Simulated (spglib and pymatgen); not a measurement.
Simulated powder pattern, Fe Kα, λ = 1.93735 Å (kinematic, ideal powder, no thermal factors, no anomalous dispersion; the 14 strongest lines at most, above 1 %, up to 2θ = 90°):

```
2θ (°)  I/Imax (%)
------  ----------
47.65          100
47.97           99
54.23           35
56.50           31
56.66           31
81.68           12
82.29           23
82.63           12
84.17           22
```

To which candidate does the pattern belong?
A) Hf2Si, I4/mcm (No. 140), a = b = 6.5507 Å, c = 5.1657 Å, α = β = γ = 90.00°
B) HfN, Fm-3m (No. 225), a = b = c = 4.5117 Å, α = β = γ = 90.00°
C) HfAu9, C2/m (No. 12), a = 9.2605 Å, b = 4.0828 Å, c = 9.4006 Å, α = γ = 90.00°, β = 92.06°
D) HfGe2, Cmcm (No. 63), a = 3.7861 Å, b = 14.9757 Å, c = 3.7528 Å, α = β = γ = 90.00°

C, HfAu9, C2/m (No. 12), a = 9.2605 Å, b = 4.0828 Å, c = 9.4006 Å, α = γ = 90.00°, β = 92.06°

Other candidates: Hf2Si, DFT-relaxed, Materials Project mp-9938; HfGe2, DFT-relaxed, Materials Project mp-13683; HfN, DFT-relaxed, Materials Project mp-2828.

The structure is the DFT-relaxed one (GGA, GGA+U or r2SCAN) of Materials Project entry mp-1224390. Analysis: spglib and pymatgen, 0.01 Å.
